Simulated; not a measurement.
DFT, PBE, plane waves, the program's default PAW files: Rb2TiCl6, supercell, atoms displaced (from the phase in space group 225, mp-27827) (Cl6TiRb2), 9 atoms, spin-polarised from a ferromagnetic start (1 μB on Ti), ending non-magnetic. Basis and mesh were picked for this test and aren't claimed converged.

```yaml
cell: 7.07, 7.07, 7.07 Å; 60, 60, 60°
distance_to_the_nearest_atom: 2.34 to 3.45 Å
task: single point
k mesh: 4×4×4
hamiltonian.xc: pbe
kind_of_files: paw
scf.occupations.method: fermi_dirac
scf.occupations.width: 0.05 eV
output.forces: true
magnetization.spin_polarized: true
binding of workers (--pin): off
k-point pools (--kpoint-pools): 1
memory maximum (--max-ram): 8GiB
accuracy: medium (default)
basis.precision: auto (default)
basis.xc_grid: 2 (default)
scf.mixing.algorithm: auto (default)
scf.mixing.preconditioner: auto (default)
scf.convergence.dr2_threshold: 1e-07 (default)
scf.lower_state_search: light (default)
k-points after symmetry (for each spin): 36
bands_at_the_start: 46
electrons: 72
plane waves at Γ: 4909
cutoff (eV): 420
FFT grid: 48×48×48
symmetry_operations: 1
```

One run each.

All on 4 threads. Base settings, kept where nothing else is said: scf.eigensolver.kind = auto (default), scf.eigensolver.mixed_precision = false (default), scf.eigensolver.cushion = auto (default), scf.eigensolver.full_accuracy = false (default), scf.algorithm = auto (default) (scf.eigensolver.max_subspace_factor, scf.eigensolver.real_solve not set). The settings tried:
- scf.algorithm = direct_min
- scf.eigensolver.mixed_precision = true
- scf.eigensolver.full_accuracy = true
- scf.eigensolver.kind = davidson, scf.eigensolver.max_subspace_factor = 2
- the base settings
- scf.eigensolver.kind = davidson, scf.eigensolver.max_subspace_factor = 6
- scf.algorithm = density_mixing
- scf.eigensolver.kind = davidson, scf.eigensolver.cushion = true
- scf.eigensolver.kind = davidson
- scf.eigensolver.kind = davidson, scf.eigensolver.mixed_precision = true
- scf.eigensolver.real_solve = false

Problem. Predict which of these converge in the fewest applications of H to a band.

Solution. Fewest applications of H to a band, with those close behind: scf.eigensolver.real_solve = false (88062); the base settings (88417); scf.algorithm = density_mixing (88417). Most among those that reach the base run's result: scf.algorithm = direct_min (528305). All converged.

```tsv
setting	applications of H to a band	SCF iterations (all cycles of the run, searches included)	end
scf.eigensolver.real_solve = false	88062	12	converged
the base settings	88417	12	converged
scf.algorithm = density_mixing	88417	12	converged
scf.eigensolver.kind = davidson, scf.eigensolver.cushion = true	115340	12	converged
scf.eigensolver.kind = davidson	122664	12	converged
scf.eigensolver.kind = davidson, scf.eigensolver.max_subspace_factor = 6	122664	12	converged
scf.eigensolver.kind = davidson, scf.eigensolver.mixed_precision = true	157341	13	converged
scf.eigensolver.mixed_precision = true	157341	13	converged
scf.eigensolver.kind = davidson, scf.eigensolver.max_subspace_factor = 2	162258	15	converged
scf.eigensolver.full_accuracy = true	222648	11	converged
scf.algorithm = direct_min	528305	12	converged
```

An iteration's cost differs between solvers, so these counts don't give the time.

Keys are those of the program.
